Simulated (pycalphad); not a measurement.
An equivalent pycalphad script:

```python
from pycalphad import Database, equilibrium, calculate, variables as v
import numpy as np
db = Database('COST507.tdb')
comps = ['ZN', 'CR', 'VA']
phases = ['BCC_A2', 'CRZN13', 'CRZN17', 'HCP_ZN', 'LIQUID']
eq = equilibrium(db, comps, phases, {v.X('CR'): 0.796, v.T: np.arange(1450, 349, -25), v.P: 101325, v.N: 1}, output=['HM', 'SM'])
```

Computed with pycalphad from the COST 507 light-alloy database (1999), at 1 atm. No gas phase is included, though pure Zn would boil below 1177 °C. These are 1990s assessments: newer ones move some temperatures and phases. Amounts are mole fractions of atoms. Diffusion is slow at the low end, where real alloys seldom reach equilibrium.

Results at three of the temperatures:

```
T = 1350.00 K, P = 101325 Pa, N = 1 mol of atoms
G = -65048 J/mol, H = 34082 J/mol, S = 73.43 J/(mol K)  (SER reference)
chemical potentials (J/mol): Zn -91886, Cr -58169
phase             fraction      x(Zn)      x(Cr)
BCC_A2              0.7694   3.36e-05     1.0000
LIQUID              0.2306     0.8845     0.1155
```

```
T = 1150.00 K, P = 101325 Pa, N = 1 mol of atoms
G = -50974 J/mol, H = 26417 J/mol, S = 67.30 J/(mol K)  (SER reference)
chemical potentials (J/mol): Zn -72508, Cr -45455
phase             fraction      x(Zn)      x(Cr)
BCC_A2              0.7859   3.81e-05     1.0000
LIQUID              0.2141     0.9528     0.0472
```

```
T = 1000.00 K, P = 101325 Pa, N = 1 mol of atoms
G = -41234 J/mol, H = 21292 J/mol, S = 62.53 J/(mol K)  (SER reference)
chemical potentials (J/mol): Zn -58946, Cr -36695
phase             fraction      x(Zn)      x(Cr)
BCC_A2              0.7916   4.18e-05     1.0000
LIQUID              0.2084     0.9787     0.0213
```

Changes of the phase set, refined by bisection:

| T (°C) | phases above | phases below |
|---|---|---|
| 490 ± 1 | bcc + liquid | bcc + CRZN13 |

Database names, with the compositions (at.%) that they take in these runs: CRZN13: Zn 93 Cr 7. BCC_A2 is bcc.
